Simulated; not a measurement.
# Stack of 2H-WSTe under 2H-MoSSe, upper layer turned by 180° in a perpendicular field, part 2 of 2

Aim: how the stack of 2H-WSTe under 2H-MoSSe, upper layer turned by 180° screens a field along its normal, and what the field does to its bands. A positive field points along +c.

Plane-wave DFT, PBE-D3(BJ), built-in PAW.

So far. Step 2 (Relaxing the slab): The lattice constant a goes from 3.308 to 3.272 Å.

## 3. Atoms held, field 0, start network

A sawtooth potential applies the field, turning back in the middle of the vacuum. With the dipole correction the typed value is the field outside the slab. The induced dipole is small, so the SCF threshold is tight.

The cell differs from the one that the last finished run ended in (c 51.357 → 27.634 Å).

input.yaml

```yaml
crystal:
  lattice:
    - [3.2719086452, 0.0, 0.0]
    - [-1.6359543226, 2.8335560056, 0.0]
    - [0.0, 0.0, 27.6344895923]
  atoms:
    - { symbol: Te, position: [0.3333333333, 0.6666666667, 0.3256799794] }
    - { symbol: W, position: [0.0, 0.0, 0.3959619587] }
    - { symbol: S, position: [0.3333333333, 0.6666666667, 0.4505100521] }
    - { symbol: Se, position: [0.0, 0.0, 0.5584063246] }
    - { symbol: Mo, position: [0.3333333333, 0.6666666667, 0.6194951058] }
    - { symbol: S, position: [0.0, 0.0, 0.6743200206] }
kpoints:
  mp_grid: { grid: [18, 18, 1] }
  band_path:
    path: [[0, 0, 0], [0.5, 0, 0], [0.33333333, 0.33333333, 0], [0, 0, 0]]
    npoints: 16
hamiltonian:
  xc: pbe
  dispersion: d3bj
scf:
  occupations: { method: fermi_dirac, width: 0.02585 }
  convergence: { dr2_threshold: 1.0e-10 }
efield:
  axis: 3
  dipole_correction: true
  ramp_position: 0.97
  ramp_width: 0.06
  amplitude: 0
output:
  dos: { projected: true, e_range: [-6, 5] }
  write_potential: true
  write_density: true
  volumetric_format: npy
  elf: true
```

On the command line:

```sh
dft run input.yaml --threads 2 --pin off --max-ram 4096MiB --backend cpu --events-out ev --progress --plain --runs-dir out
```

Numbers of over 12 decimals in the logs are rounded to 6 here.

What it wrote:

```text
[...]
Crystal: 6 atoms, lattice volume = 256.203 Å³
Basis set: ecut = 420 eV, 5097 PW (Γ)
Bands: 44, of which v1, the nominal top of the filled ones, is band 36 counted from 1 (35 counted from 0)
Symmetry: 6 space group operations
[...]
k-points: 37 of 324 (time reversal used)
[...]
SCF iter   1: F=—  HF=-29599.739169 eV  |F-HF|=—  |Δ(HF+E_count)|=         —  Δρ=3.82e-3  dr2=4.44e-2  ethr=1.77e-3  p=-0.089 e·Å  D=-6.32e-2 V/Å  ΔV_dip=1.75 eV  dr2_dipole=1.76e-4  V_vac-E_F(+/−)=5.31/3.56 eV  ⟨swp⟩=11.3  Hψ=7828  notcnv=0  defer=2
efield: sawtooth ramp at fractional position 0.9700 (set: `efield.ramp_position`, or a place that a band, a saddle search or an elastic batch's reference lends), width 0.0600; the density the first Hamiltonian is built on has a dipole p = -0.089 e·Å; the dipole correction subtracts the counter field D = -6.32e-2 V/Å, which shifts the + side's vacuum level by +1.75 eV against the − side's; the planar-averaged density in the ramp window peaks in size at 2.8e-5 e/Å³
[...]
SCF iter   2: F=—  HF=-29599.739849 eV  |F-HF|=—  |Δ(HF+E_count)|=   6.80e-4  Δρ=2.08e-3  dr2=1.78e-2  ethr=6.16e-5  p=-0.095 e·Å  D=-6.69e-2 V/Å  ΔV_dip=1.85 eV  dr2_dipole=1.97e-3  V_vac-E_F(+/−)=5.42/3.57 eV  ⟨swp⟩=3.1  Hψ=3139  notcnv=0  defer=90
[...]
SCF iter  13: F=-29599.742427 eV  HF=-29599.742427 eV  |F-HF|=4.00e-11  |Δ(HF+E_count)|=  9.82e-11  Δρ=7.24e-8  dr2=5.72e-11  ethr=1.00e-12  p=-0.111 e·Å  D=-7.82e-2 V/Å  ΔV_dip=2.16 eV  dr2_dipole=4.38e-12  V_vac-E_F(+/−)=5.46/3.30 eV  ⟨swp⟩=10.8  Hψ=5069  notcnv=0
SCF 1 converged in 13 iterations: F = -29599.742427 eV  dr2 = 5.72e-11
[...]
NSCF: frozen V_eff on 49 k-points
efield: sawtooth ramp at fractional position 0.9700 (kept from the solve that this one continues, or follows in the run), width 0.0600; the density the first Hamiltonian is built on has a dipole p = -0.111 e·Å; the dipole correction subtracts the counter field D = -7.82e-2 V/Å, which shifts the + side's vacuum level by +2.16 eV against the − side's; the planar-averaged density in the ramp window peaks in size at 3.7e-6 e/Å³
WARN: The output density's exchange-correlation potential varies sharply where the density is thin. Do not read a vacuum level from v_tot or v_xc, or from such a field of the output density. On a cell that repeats whose density bears no net charge and no dipole along the vacuum's axis use v_es (v_loc + v_h of the components); under efield.dipole_correction with no amplitude use v_es + v_field, which holds any externa [...]
SCF converged after 13 iterations
Free energy (F): -29599.742427 eV
[...]
Internal energy: -29599.742427 eV  (E = F + TS)
E sigma→0 (E₀):  -29599.742427 eV
Entropy (-TS):   -0.000000 eV (-0.000 meV/atom)
Fermi energy:    3.594283 eV
Dipole field:    D = -0.078207 V/Å  (p = -0.110731 e·Å, saw-weighted, corrected)
Work function:   Φ+ = 5.4595 eV   Φ− = 3.2983 eV
Levels:          The Fermi level and band energies are counted from a zero that moves with the ramp; work functions are not
[...]
--- Band table (eV; the first three rows and the last of 37) ---
  k-point 0: bands = [... 32 lower, 1.9388, 1.9388, 2.7604, 3.3503, 5.4736, 5.4736, 5.7590, 5.7590, ... 4 higher]
  k-point 1: bands = [... 32 lower, 1.8611, 1.8896, 2.7678, 3.2794, 5.4457, 5.5078, 5.6765, 5.8230, ... 4 higher]
  k-point 2: bands = [... 32 lower, 1.7785, 1.8465, 2.7142, 3.0793, 5.3085, 5.5302, 5.5379, 5.6247, ... 4 higher]
  k-point 36: bands = [... 32 lower, 0.4834, 0.9775, 2.3551, 2.9595, 4.2692, 4.4660, 4.9368, 5.9296, ... 4 higher]
```

Wall time 44 s (2 threads of Arm Neoverse V1, shared host); peak memory 0.8 GiB; 88 s of CPU time.

Numbers from this step:

* dipole along the normal: -0.1107 e·Å
* gap along the path: 0.5244 eV
* smallest direct gap along the path: 1.310 eV
* step between the vacuum levels: 2.161 eV
* ionisation energy, upper face: 5.703 eV
* electron affinity, upper face: 5.179 eV
* ionisation energy, lower face: 3.542 eV
* gap, the smaller of path and mesh: 0.5244 eV

Running mean over a fixed 2.7 Å (it still follows the layers) of the planar mean; the ramp of the sawtooth is left out. Electron's electrostatic potential energy less the Fermi level against z:

z (Å), electron's electrostatic potential energy less the Fermi level (eV) and a bar from the least value:
```
        4        3.3 ##########################
        5        3.3 ##########################
        6        3.2 ##########################
        7        1.7 #######################
        8       -0.8 ###################
        9       -4.2 ############
       10       -8.8 ####
       11      -10.8 
       12       -9.3 ###
       13       -2.7 ###############
       14       -0.6 ###################
       15       -2.1 ################
       16       -8.3 #####
       17      -10.2 #
       18       -9.8 ##
       19       -2.6 ###############
       20        2.2 ########################
       21        5.2 ##############################
       22        5.4 ##############################
       23        5.5 ##############################
       24        5.5 ##############################
```

The density of states has structure finer than the step of the table below, so its rows give means over 0.25 eV, whole bins alone (the curve runs from -6 to 2.27 eV). Peaks (eV: height): -4.350: 10.8, -4.150: 11.6, -3.570: 13.7, -1.450: 10.6, 1.390: 11.6, 1.470: 11.0, 1.690: 17.9.

The density of states by energy, zero at the Fermi level of the run, which the smearing sets inside the gap; means over each step:

```
energy (eV)  density of states (states/eV a cell)
      -5.75                                  4.70
      -5.50                                  5.70
      -5.25                                  3.59
      -5.00                                  4.60
      -4.75                                  3.12
      -4.50                                  4.93
      -4.25                                  7.23
      -4.00                                  4.35
      -3.75                                  5.22
      -3.50                                  6.27
      -3.25                                  5.10
      -3.00                                  5.52
      -2.75                                  3.30
      -2.50                                  4.47
      -2.25                                  5.65
      -2.00                                  4.78
      -1.75                                  4.13
      -1.50                                  5.42
      -1.25                                  5.05
      -1.00                                  3.22
      -0.75                                  1.53
      -0.50                                 0.381
      -0.25                                 0.135
       0.00                                     0
       0.25                                 0.462
       0.50                                  2.29
       0.75                                  2.61
       1.00                                  2.09
       1.25                                  4.35
       1.50                                  7.28
       1.75                                  8.38
       2.00                                  5.67
```

Projected DOS per atom over height of the atomic layer and energy from the Fermi level. Layers: Te W S Se Mo S from below.

Values in states/eV, 22 rows by 6 columns, each cell a mean:
```
0.29 1.10 0.59 0.58 1.90 1.00
0.51 2.47 0.59 0.66 2.68 0.56
0.47 1.49 0.31 0.74 2.61 0.36
0.35 1.12 0.18 0.06 0.36 0.03
0.60 1.45 0.20 0.02 0.06 0.01
0.10 0.20 0.03 0.00 0.01 0.00
0.00 0.01 0.01 0.01 0.04 0.01
0.00 0.03 0.03 0.05 0.33 0.09
0.01 0.19 0.16 0.29 1.55 0.56
0.80 1.91 0.67 0.38 1.61 0.65
0.44 1.07 0.28 0.94 0.42 0.50
0.37 1.02 0.26 1.26 0.90 0.95
0.38 0.70 0.27 1.45 1.05 1.02
0.99 0.65 0.70 0.46 0.58 0.50
1.43 0.72 0.85 0.48 0.96 0.78
0.59 0.88 0.80 1.01 1.43 1.50
0.44 0.90 0.93 0.52 0.60 0.67
0.64 0.90 1.05 1.09 1.18 1.52
0.70 0.68 0.99 0.54 0.40 0.45
0.70 0.85 0.92 0.42 0.47 0.54
0.63 0.67 0.92 0.92 1.14 1.23
0.46 0.34 0.50 1.06 0.79 0.53
```
Columns: height of the atomic layer (Å) from 9 to 18.6 (not evenly spaced); rows upwards: energy from the Fermi level (eV) from -5.96 to 2.23.

The electronic bands at the labelled points (eV, zero at the Fermi level of the run, which the smearing sets inside the gap):

```
  point  band 33  band 34  band 35  band 36  band 37  band 38  band 39  band 40
      Γ    -1.66    -1.66    -0.83    -0.24     1.88     1.88     2.16     2.16
halfway    -2.01    -1.85    -1.68    -1.19     0.59     1.43     1.54     1.73
      M    -1.97    -1.50    -1.38    -1.19     1.12     1.40     1.57     1.86
halfway    -2.87    -2.41    -1.33    -0.87     1.00     1.29     1.75     2.07
      K    -3.11    -2.62    -1.24    -0.63     0.67     0.87     1.34     2.34
halfway    -2.43    -1.72    -1.40    -1.18     0.34     1.16     1.38     1.67
      Γ    -1.66    -1.66    -0.83    -0.24     1.88     1.88     2.16     2.16
```

Electrostatic potential energy in the ca plane at fractional y = 0.667, with atoms of Te and S and Mo within 0.2 Å of it. With pseudopotentials it is smooth inside the atoms' cores, unlike the true potential.

Ten even steps from '0' (-41 eV) to '9' (8 eV), each cell a mean:
```
98888865578999999987678888887789999999999999
98888865578999999986678888887789999999999999
86667877778888999988888766788899999999999999
56765788875336899999986201478999999999999999
59996689862112799999983000168999999999999999
59996689861222799999973000068999999999999999
56875788874225899999985100378999999999999999
76567877788778999998888655788899999999999999
```
Columns run along c (16.0 Å, from fractional 0.30 to 0.88 of the cell; values clipped at the 3rd and 97th percentile), rows up along a (3.3 Å). Atoms in or near the plane, at fractional coordinates: Te at (0.33, 0.33), S at (0.45, 0.33), Mo at (0.62, 0.33).

ELF in the ca plane at fractional y = 0.667, with atoms of Te and S and Mo within 0.2 Å of it. It is the smooth field of the valence electrons, not physical close to the nuclei.

Values, 5 rows by 16 columns, each cell a mean:
```
0.00 0.00 0.00 0.00 0.01 0.06 0.25 0.37 0.23 0.26 0.25 0.10 0.38 0.71 0.52 0.30
0.00 0.00 0.00 0.00 0.02 0.26 0.52 0.48 0.33 0.27 0.58 0.38 0.26 0.63 0.41 0.27
0.00 0.00 0.00 0.00 0.14 0.68 0.54 0.22 0.40 0.43 0.60 0.81 0.12 0.26 0.40 0.64
0.00 0.00 0.00 0.01 0.17 0.73 0.48 0.12 0.37 0.44 0.40 0.84 0.13 0.18 0.46 0.62
0.00 0.00 0.00 0.00 0.06 0.45 0.62 0.45 0.40 0.33 0.74 0.61 0.18 0.51 0.36 0.40
```
Columns run along c (16.0 Å, from fractional 0.07 to 0.65 of the cell), rows up along a (3.3 Å). Atoms in or near the plane, at fractional coordinates: Te at (0.33, 0.33), S at (0.45, 0.33), Mo at (0.62, 0.33).

Valence density in the ca plane at fractional y = 0.667, with atoms of Te and S and Mo within 0.2 Å of it. It is the smooth field of the valence electrons, not physical close to the nuclei.

Ten steps, logarithmic in the rise over the least value, from '0' (0 e/Å³) to '9' (13 e/Å³), each cell a mean:
```
00000000000000000112222234322110001233322222
00000000000000000112222234322110001233322222
00000000000000001223332233333321101123323333
00000000000000001356653222344443100112235665
00000000000000012479974222344344210011247887
00000000000000012479974222344344210011247887
00000000000000002357753222344443210112235776
00000000000000001233333233333332101122323443
```
Columns run along c (16.0 Å, from fractional 0.07 to 0.65 of the cell), rows up along a (3.3 Å). Atoms in or near the plane, at fractional coordinates: Te at (0.33, 0.33), S at (0.45, 0.33), Mo at (0.62, 0.33).

The gap is 0.52 eV, with the valence edge 5.70 eV and the conduction edge 5.18 eV under the upper vacuum level. Spin-orbit coupling, left out in this run, matters for the bands of elements this heavy.

## 4. Atoms held, field 0.1 V/Å

input.yaml, as its differences from that of step 3:

```diff
@@ -26,7 +26,6 @@
   dipole_correction: true
-  ramp_position: 0.97
-  ramp_width: 0.06
-  amplitude: 0
+  ramp_position: 0.9548
+  ramp_width: 0.0785
+  amplitude: 0.1
 output:
-  dos: { projected: true, e_range: [-6, 5] }
   write_potential: true
@@ -34,2 +33 @@
   volumetric_format: npy
-  elf: true
```

What it wrote:

```text
[...]
Crystal: 6 atoms, lattice volume = 256.203 Å³
Basis set: ecut = 420 eV, 5097 PW (Γ)
Bands: 44, of which v1, the nominal top of the filled ones, is band 36 counted from 1 (35 counted from 0)
Symmetry: 6 space group operations
[...]
k-points: 37 of 324 (time reversal used)
[...]
k-point 0: bands = [... 32 lower, 1.9095, 1.9095, 2.7825, 3.3824, 5.4493, 5.4493, 5.8141, 5.8141, ... 4 higher]
  k-point 1: bands = [... 32 lower, 1.8563, 1.8601, 2.7888, 3.3137, 5.4208, 5.4841, 5.7310, 5.8790, ... 4 higher]
  k-point 2: bands = [... 32 lower, 1.7483, 1.8755, 2.7260, 3.1242, 5.2896, 5.5168, 5.5552, 5.6350, ... 4 higher]
  k-point 36: bands = [... 32 lower, 0.4905, 1.0308, 2.3237, 3.0107, 4.2395, 4.5180, 4.9132, 5.9745, ... 4 higher]
[key lines of the parts left out:]
SCF converged after 16 iterations
Free energy (F): -29599.734214 eV
Fermi energy:    3.595311 eV
Dipole field:    D = -0.037798 V/Å  (p = -0.053517 e·Å, saw-weighted, corrected)
```

Elapsed: 48 s, on 2 threads; peak memory 0.77 GiB; 96 s of CPU time.

The dipole is -0.0535 e·Å, 0.0572 e·Å from its value without field, and the gap 0.462 eV.

## 5. Single point, field -0.1 V/Å

input.yaml, as its differences from that of step 4:

```diff
@@ -28,3 +28,3 @@
   ramp_width: 0.0785
-  amplitude: 0.1
+  amplitude: -0.1
 output:
```

What it wrote:

```text
[...]
Crystal: 6 atoms, lattice volume = 256.203 Å³
Basis set: ecut = 420 eV, 5097 PW (Γ)
Bands: 44, of which v1, the nominal top of the filled ones, is band 36 counted from 1 (35 counted from 0)
Symmetry: 6 space group operations
[...]
k-points: 37 of 324 (time reversal used)
[...]
k-point 0: bands = [... 32 lower, 1.9936, 1.9936, 2.7602, 3.3471, 5.5227, 5.5227, 5.7286, 5.7286, ... 4 higher]
  k-point 1: bands = [... 32 lower, 1.9054, 1.9446, 2.7685, 3.2744, 5.4955, 5.5561, 5.6464, 5.7915, ... 4 higher]
  k-point 2: bands = [... 32 lower, 1.8340, 1.8428, 2.7242, 3.0640, 5.3442, 5.5197, 5.5819, 5.6155, ... 4 higher]
  k-point 36: bands = [... 32 lower, 0.5087, 0.9491, 2.4117, 2.9331, 4.3240, 4.4388, 4.9845, 5.9104, ... 4 higher]
[key lines of the parts left out:]
SCF converged after 15 iterations
Free energy (F): -29599.756359 eV
Fermi energy:    3.619975 eV
Dipole field:    D = -0.118584 V/Å  (p = -0.167900 e·Å, saw-weighted, corrected)
```

Run time: 48 s. Hardware: 2 threads; peak memory 0.81 GiB; 95 s of CPU time.

The dipole is -0.168 e·Å, -0.0572 e·Å from its value without field, and the gap 0.582 eV.

## 6. Response, atoms held

This step: plane-wave DFT, PBE-D3(BJ), built-in PAW; response to a field along the normal, atoms held.

The dipoles give the slope, and the difference of two potentials shows where the field is screened.

Numbers from this step:

- equivalent conductor thickness p/(ε₀AE): 11.16 Å
- distance between the outer atoms: 9.634 Å

Table of dipole of the cell by applied field:

```
applied field (V/Å)  dipole of the cell (e·Å)
            -0.1000                    -0.168
             0.0000                    -0.111
             0.1000                   -0.0535
```

Local field over the applied field, running mean. From the potentials at -0.1 and 0.1 V/Å; running mean over 2.8 Å. Table of local field over applied field by z:

z (Å), local field over applied field and a bar:
```
      4.5      0.996 ##############################
      5.0      0.989 ##############################
      5.5      0.970 #############################
      6.0      0.925 ############################
      6.5      0.832 #########################
      7.0      0.692 ####################
      7.5      0.533 ################
      8.0      0.370 ###########
      8.5      0.218 ######
      9.0      0.106 ##
      9.5      0.054 #
     10.0      0.036 
     10.5      0.029 
     11.0      0.035 
     11.5      0.056 #
     12.0      0.089 ##
     12.5      0.145 ####
     13.0      0.205 #####
     13.5      0.239 #######
     14.0      0.245 #######
     14.5      0.224 ######
     15.0      0.173 ####
     15.5      0.110 ###
     16.0      0.064 #
     16.5      0.041 
     17.0      0.034 
     17.5      0.050 #
     18.0      0.088 ##
     18.5      0.169 ####
     19.0      0.298 ########
     19.5      0.456 #############
     20.0      0.618 ##################
     20.5      0.769 #######################
     21.0      0.888 ###########################
     21.5      0.955 #############################
     22.0      0.984 ##############################
     22.5      0.994 ##############################
     23.0      0.998 ##############################
     23.5      0.999 ##############################
```

The induced electron density oscillates, so the rows of the table below give means over windows of 3.17 Å about each position, cut where the curve ends. Its maxima inside the range that stand out by 2 % of the span (Å: e/Å³ per V/Å): 7.8: 0.00356, 10.9: 5.8e-4, 14.5: 0.00196, 17.6: 2.8e-4, 18.7: -8.5e-4. Its minima: 10.2: -8.4e-4, 13.2: -0.00201, 16.4: -5.8e-4, 18.4: -0.00101, 19.6: -0.00362.

Electrons, planar mean, per unit field. The induced electron density by z; means over each step:

```
z (Å)  induced electron density (e/Å³ per V/Å)
 5.62                                   4.7e-4
 8.79                                  0.00118
11.96                                  -5.3e-4
15.13                                   5.4e-4
18.30                                 -0.00104
21.47                                  -6.1e-4
```

The smaller of the gaps on the path and on the k-mesh, counted as 0 under 0.03 eV. Table of gap by applied field:

```
applied field (V/Å)  gap (eV)
            -0.1000     0.582
             0.0000     0.524
             0.1000     0.462
```

By hand: between -0.1 and 0.1 V/Å the dipole changes by 0.1144 e·Å, a slope of 0.5719 e·Å²/V. A perfect conductor of thickness t has p = ε₀AEt, so t = 180.95 × 0.5719 / 9.271 = 11.16 Å (e/ε₀ = 180.95 V·Å, A in Å²).

The induced dipole is that of a conductor 11.16 Å thick.

## 7. Summary of results

```yaml
gap_without_field: 0.524 eV
ionisation_energy_upper_face: 5.70 eV
electron_affinity_upper_face: 5.18 eV
step_between_the_vacuum_levels: 2.16 eV
equivalent_conductor_thickness_atoms_held: 11.2 Å
```

**Reading.** The induced dipole equals that of a perfect conductor 11.16 Å thick, while the outer atoms lie 9.63 Å apart; an out-of-plane ε follows only once a thickness t is chosen, by 1 − 1/ε = 11.16 Å / t. The two faces differ: the vacuum level above lies 2.16 eV higher than the one below. The gap goes from 0.52 eV to 0.58 eV at -0.1 V/Å. With the field reversed the gap is 0.46 eV at 0.1 V/Å. Semilocal functionals give gaps that are too small, and excitons are not included. Spin-orbit coupling is left out, which matters for the bands of elements this heavy.

[Logs are printed without paths, hosts, clocks, repeated set-up lines and the standing remarks that a program may print on its own settings, such as how far it seeks lower states.]

[Hosts, paths, dates, database ids (printed as entryN), source tags and the programs' standing remarks are cut or masked in the printed files.]

[Maps of the electrostatic potential energy from the program leave out the sawtooth potential of an applied field or a dipole correction, so their vacuum need not be flat; planar profiles and work functions include it.]

[The density of states shown here was stored with 400 of the rows of the run's finer table, so its peaks can read low, often by over a quarter, or be missed, and its means over a window can be off by a tenth or more.]
